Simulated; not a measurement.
A thermal frame of composition Ge5Sb27, cell Ge10Sb54, brought to this temperature after a much hotter stage [in the run: it was liquid; mean temperature 803 K (target 780 K); density 5.89 g/cm³, volume +7 % from the start cell's], from MD with PBE at 780 K. The numbers are results of PBE (plane waves, norm-conserving potentials), not measurements.

| Property | Value |
|---|---|
| plane-wave cutoff | 370 eV |
| k-points | one point, (1/4, 1/4, 1/4) |
| Fermi-Dirac width | 0.086 eV |
| spin | not polarised; no spin-orbit coupling |

A check of the k-sampling: on the last frame of the same run a denser mesh moved the PBE forces by 0.070 eV/Å rms, the static pressure by 0.00 GPa and the free energy by 5 meV/atom.

```xyz
64
Lattice="12.7181 0.0000 0.0000 0.0000 12.7181 0.0000 0.0000 0.0000 12.7181" Properties=species:S:1:pos:R:3:forces:R:3 pbc="T T T"
Ge   10.0780    0.2705    1.0652   0.024  -0.460   0.893
Ge    0.9782   13.8152    4.8041   0.193  -0.474  -0.521
Ge   -4.0774   11.2106   11.4927   0.520   0.063  -0.932
Ge   14.5449   12.8784   12.2331  -0.388   0.087  -1.145
Ge    4.0083   11.4855   -1.7617  -0.142   0.082  -0.251
Ge   10.4400    5.1246    7.1447  -0.226  -0.327  -0.053
Ge   11.9518   10.8803   14.2287  -0.073  -0.026   0.059
Ge    6.4731   -0.5453   10.1240  -0.015  -0.464  -0.191
Ge   -1.4877    5.4091   -2.1068   0.478   0.092   0.159
Ge    4.2597    1.6900   10.0255  -0.092  -0.582   0.827
Sb    5.0929    7.4950    7.0763   0.149   0.480  -0.072
Sb   11.1273   13.0120    3.9485  -0.353  -0.130  -0.124
Sb    8.0249   11.0671    1.3667  -0.111  -0.338   0.342
Sb    1.4212    9.9565    6.2880  -0.089  -0.160   0.216
Sb    4.6348    7.1092   10.6573  -0.449   0.215  -0.217
Sb   10.8236    3.8003    4.6312   0.131   0.320   0.346
Sb    1.7110    6.0311   -1.8580   0.064  -0.200  -0.131
Sb    2.3915    2.9737   11.5480  -0.291  -0.014  -0.068
Sb   -0.4126   -0.8907    8.0464   0.601   0.285  -0.211
Sb    5.0229    1.8958    5.7182   0.705  -0.106  -0.003
Sb   13.2917   -2.0822   10.5051  -0.018   0.037   0.509
Sb    5.1871    3.5558    8.4599   0.321   0.326  -1.411
Sb    6.0531    6.4008    0.4173  -0.217   0.293   0.155
Sb    0.2680    8.2744    0.5239  -0.668  -0.117  -0.466
Sb   -4.1179    5.2038    1.1549   1.210  -0.517  -0.491
Sb   11.4909    7.0698    4.0541  -0.335   0.057   0.066
Sb    6.4541   13.1010    0.0902  -0.554   0.007   0.125
Sb    8.1001   10.0894    8.7210  -0.082   0.320   0.130
Sb   -4.5819   -2.2731    4.4132   0.179  -0.162   0.450
Sb    3.2173    7.8521    4.6306  -0.710  -0.299   0.376
Sb    5.8873    4.0942    3.0444  -0.448  -0.464   0.420
Sb   11.3569   -4.3938   -2.3470  -0.107  -0.620   0.156
Sb    9.6271    0.4202    7.1583   0.171   0.004   0.093
Sb    1.7291   12.0631   14.7268  -0.060  -0.233   0.784
Sb    1.5652    5.4292   16.6762  -0.163   0.157  -0.354
Sb   -0.0078    2.3524    6.9591   0.304  -0.024   0.059
Sb    6.8301   -0.7032    6.5626   0.591  -0.397   0.103
Sb   -1.1710    3.8133    0.3196  -0.171   0.092  -0.280
Sb    3.9804   11.4049    6.1410  -0.409   0.354   0.090
Sb   -0.2383    6.9212    7.4446  -0.270   0.561   0.107
Sb    3.4614    2.2680    1.4078  -0.327   0.570  -0.032
Sb    0.5434    2.4779    2.3511   0.558  -0.213   0.288
Sb    7.4786   14.3920    8.8444  -0.140   0.061   0.037
Sb   11.4855   13.8512   11.7148   0.297   0.253  -0.128
Sb    2.4715    5.7178    7.7589   0.265   0.029   0.494
Sb    8.3467    7.8651   11.4612   0.615   1.184   0.093
Sb   16.2023    5.3846   14.4607  -0.299  -0.335   0.046
Sb    7.2927    5.9242   -2.9588  -1.043   1.531  -0.816
Sb    3.0372    8.9874    1.9541  -0.940   0.183  -0.402
Sb    6.1559   -4.4537    4.2548   0.544   0.213   0.061
Sb    8.1986    3.7287   -1.9536   1.440  -2.290   1.457
Sb   10.1409    7.8923    1.5070   0.287  -0.050  -0.026
Sb    7.8359    2.0600    1.9951   0.538   0.265   0.124
Sb    2.6200    0.2203   -4.1774  -0.358  -0.411  -0.545
Sb    8.1278    5.6919    3.8913   0.106   0.274   0.613
Sb    4.7161   10.9079    3.2647   0.360   0.271   0.103
Sb    7.4286    5.6358    7.0192   0.178  -0.287  -0.701
Sb   11.9089    9.9922    4.4640  -0.275   0.429  -0.665
Sb    5.3662    9.2619   13.0286   0.298   0.077  -0.252
Sb   -2.8070   -3.9666    6.2026   0.001  -0.130   0.007
Sb   10.8649    3.1182    9.1034  -0.630   0.336   0.169
Sb    2.8057    9.5098    9.0227   0.399   0.021   0.407
Sb    2.7491    3.5024    5.7238  -1.051   0.300   0.331
Sb    8.4265    2.2210    5.0901  -0.024   0.002  -0.209
```

```
Quantity                                                                                    Value
---------------------------------------------------------------------------  --------------------
free energy on this k-sampling (the code's own zero, frozen cores included)           -20818.3 eV
static pressure (no kinetic part)                                                       -0.08 GPa
rms force component                                                                    0.469 eV/Å
largest force                                                                3.07 eV/Å on atom 51
```
